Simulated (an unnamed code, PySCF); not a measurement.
Process, species as SMILES: CC(=O)O → [CH2]C(=O)O + H atom (the C-H bond at the site shown breaks; other sites are not compared here)
Each molecule is optimised on its own at B3LYP-D3(BJ)/def2-TZVP (unnamed code), one conformer each, not searched for the lowest.
Geometry of the first species:
```
C
O 1 1.2025
O 1 1.3558 2 122.39
H 3 0.9701 1 106.86 2 -0.03
C 1 1.5012 2 126.08 3 -179.94
H 5 1.0858 1 109.58 2 -0.86
H 5 1.0907 6 110.18 1 120.98
H 5 1.0909 6 110.09 7 118.23
```
Charge 0, spin multiplicity 1.

Property: bond dissociation energy (electronic energy difference), in kJ/mol. Valence correlation only, unless marked. Open shells are spin-unrestricted. Spin-orbit coupling is left out. No relativistic terms. Basis-set limits of correlation are two-point, X^-3; Hartree-Fock from the larger set. The bracket is a focal-point correction in the basis named.

RI-MP2/CBS(cc-pVTZ,cc-pVQZ)+[CCSD(T)-MP2]/cc-pVTZ (unnamed code) gives 446.6 kJ/mol.

Q: Another calculation gave 419.7 kJ/mol. Which level was it?
A. SVWN5/def2-TZVPD (unnamed code)
B. HF/def2-TZVPD (PySCF)
C. wB97M-V/def2-TZVPD (unnamed code)
D. r2SCAN0/def2-TZVPD (unnamed code)

A: D, r2SCAN0/def2-TZVPD (unnamed code). The others give 440.2 (wB97M-V), 475.1 (SVWN5), 333.3 (HF) kJ/mol.
